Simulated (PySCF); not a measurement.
C2H9NOSi2, SMILES N[Si@H]1OCC[SiH2]1.

Geometry optimised at PBE-D3(BJ)/def2-SVP. The structure was generated by enumeration; whether it is a known compound was not checked. Other conformers were not sampled.

The numbers are results of PBE-D3(BJ)/def2-SVP (PySCF), not measurements.

Frequencies are harmonic and unscaled.

| mode | ν (cm⁻¹) | IR (km/mol) | moving atoms (share of kinetic energy) |
|---|---|---|---|
| 1 | 65 | 2.9 | O 30 %, H 26 %, C 21 %, N 18 % |
| 2 | 140 | 1.8 | H 40 %, N 31 %, Si 25 % |
| 3 | 188 | 1.9 | H 52 %, C 36 % |
| 4 | 251 | 21.1 | H 29 %, O 22 %, Si 22 %, N 20 % |
| 5 | 283 | 33.8 | H 87 % |
| 6 | 320 | 9.4 | Si 50 %, O 17 %, C 16 %, H 16 % |
| 7 | 383 | 90.6 | H 61 %, Si 23 %, N 15 % |
| 8 | 414 | 83.4 | H 53 %, Si 22 %, N 21 % |
| 9 | 431 | 1.9 | Si 40 %, H 36 %, O 14 %, C 9 % |
| 10 | 506 | 23.5 | H 52 %, Si 19 %, C 15 %, O 13 % |
| 11 | 570 | 2.5 | H 63 %, C 18 %, Si 15 % |
| 12 | 635 | 9.2 | H 62 %, C 29 % |
| 13 | 652 | 58.5 | H 71 %, Si 17 %, C 11 % |
| 14 | 670 | 7.8 | H 52 %, O 17 %, C 14 %, Si 11 % |
| 15 | 707 | 77.5 | H 46 %, O 23 %, Si 22 % |
| 16 | 766 | 39.8 | H 71 %, C 15 % |
| 17 | 822 | 62.6 | H 67 %, C 15 %, Si 10 % |
| 18 | 857 | 33.8 | N 41 %, Si 30 %, H 27 % |
| 19 | 892 | 102.6 | H 90 % |
| 20 | 910 | 177.1 | H 63 %, Si 19 %, N 10 % |
| 21 | 915 | 2.4 | H 59 %, C 32 % |
| 22 | 951 | 13.1 | H 77 %, C 20 % |
| 23 | 1063 | 173.3 | C 56 %, O 30 %, H 14 % |
| 24 | 1134 | 47.8 | H 45 %, C 43 %, O 12 % |
| 25 | 1158 | 0.5 | H 74 %, C 24 % |
| 26 | 1244 | 6.2 | H 90 % |
| 27 | 1331 | 9.8 | H 81 %, C 16 % |
| 28 | 1364 | 8.6 | H 91 %, C 9 % |
| 29 | 1448 | 1.3 | H 93 % |
| 30 | 1492 | 36.2 | H 89 %, N 10 % |
| 31 | 2146 | 79.8 | H 97 % |
| 32 | 2161 | 45.8 | H 96 % |
| 33 | 2164 | 189.1 | H 96 % |
| 34 | 2913 | 78.3 | H 94 % |
| 35 | 2978 | 9.1 | H 94 % |
| 36 | 2992 | 38.1 | H 92 %, C 8 % |
| 37 | 3051 | 7.4 | H 91 %, C 9 % |
| 38 | 3487 | 21.6 | H 96 % |
| 39 | 3585 | 23.5 | H 91 %, N 9 % |
